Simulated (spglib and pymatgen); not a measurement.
**P3IrO9 in P-1**

```cif
data_Ir2O18P6
_chemical_formula_sum 'P6 Ir2 O18'
_space_group_name_H-M_alt 'P-1'
_space_group_IT_number 2
_space_group_name_Hall '-P 1'
_cell_length_a 5.01078
_cell_length_b 7.00840
_cell_length_c 10.33423
_cell_angle_alpha 98.495
_cell_angle_beta 92.339
_cell_angle_gamma 92.503
loop_
_space_group_symop_operation_xyz
  'x, y, z'
  '-x, -y, -z'
loop_
_atom_site_label
_atom_site_type_symbol
_atom_site_symmetry_multiplicity
_atom_site_Wyckoff_symbol
_atom_site_fract_x
_atom_site_fract_y
_atom_site_fract_z
_atom_site_occupancy
P1 P 2 i 0.49880 0.32830 0.63900 1
P2 P 2 i 0.47570 0.04150 0.81810 1
P3 P 2 i 0.23610 0.31380 0.22760 1
Ir1 Ir 1 a 0.00000 0.00000 0.00000 1
Ir2 Ir 1 g 0.00000 0.50000 0.50000 1
O1 O 2 i 0.33120 0.87980 0.07090 1
O2 O 2 i 0.54570 0.13110 0.69030 1
O3 O 2 i 0.38030 0.52100 0.23930 1
O4 O 2 i 0.07990 0.29600 0.34550 1
O5 O 2 i 0.34030 0.66470 0.47890 1
O6 O 2 i 0.48420 0.17920 0.23000 1
O7 O 2 i 0.09610 0.27470 0.09550 1
O8 O 2 i 0.18670 0.07180 0.83950 1
O9 O 2 i 0.20410 0.34720 0.62310 1
```

Question: Do the factor-group analysis of the Γ-point phonons.

Answer: Point group -1, 26 atoms in the primitive cell, 78 modes. Γ = 36Ag + 42Au. Acoustic: 3Au. IR active: 39Au. Raman active: 36Ag. Silent: none. (Labels as in phonopy's character tables, standard setting.)

Structure: Materials Project mp-560585, relaxed with DFT. Worked out with spglib and pymatgen to 0.01 Å.
